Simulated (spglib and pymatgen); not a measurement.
Space group P4/mbm (No. 127); a = b = 7.5842 Å, c = 3.9049 Å, α = β = γ = 90.00°

```csv
atom,site,symmetry,x,y,z
Nd,4h,m.2m,0.1689,0.3311,0.5000
Cd,2a,4/m..,0.0000,0.0000,0.0000
Rh,4g,m.2m,0.3666,0.1334,0.0000
```

**Question.** Do the factor-group analysis of the Γ-point phonons.

**Answer.** Point group 4/mmm, 10 atoms in the primitive cell, 30 modes. Γ = 2A1g + 2A2g + 2B1g + 2B2g + 2Eg + A1u + 3A2u + 2B1u + 6Eu. Acoustic: A2u + Eu. IR active: 2A2u + 5Eu. Raman active: 2A1g + 2B1g + 2B2g + 2Eg. Silent: 2A2g + A1u + 2B1u. (Labels as in phonopy's character tables, standard setting.)

Coordinates from mp-1205619 of the Materials Project (computed, not measured). By spglib and pymatgen, symprec 0.01 Å.
